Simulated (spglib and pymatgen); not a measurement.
Film: Ca2MgPt2, Immm (No. 71), a = 4.2925 Å, b = 5.8437 Å, c = 8.7774 Å, α = β = γ = 90.00°.

Substrate: InP, F-43m (No. 216), a = b = c = 5.9039 Å, α = β = γ = 90.00°; face (110).

Q: Find a small coincidence cell for low-index faces of Ca2MgPt2 on InP (110), and its misfit.

A: This is not unique; one that fits is lattice matching after Zur and McGill, cells up to 250 Å², about 3 % in length and 1 % in angle, strain as put on the film; geometry alone, chemistry at the interface ignored.

| film face | film meshes | substrate meshes | area (Å²) | side 1 (Å) | side 2 (Å) | angle (°) | strain 1 (%) | strain 2 (%) |
|---|---|---|---|---|---|---|---|---|
| (100) | none | – | – | – | – | – | – | – |
| (010) | 2 | 3 | 73.9 | 4.17 | 17.71 | 90.0 | -2.7 | +0.9 |
| (001) | 1 | 1 | 24.6 | 4.17 | 5.90 | 90.0 | -2.7 | +1.0 |
| (110) | none | – | – | – | – | – | – | – |

InP: Coordinates from mp-20351 of the Materials Project (computed, not measured).

Structure: Materials Project mp-1068002, relaxed with DFT. (spglib and pymatgen; tolerance 0.01 Å.)
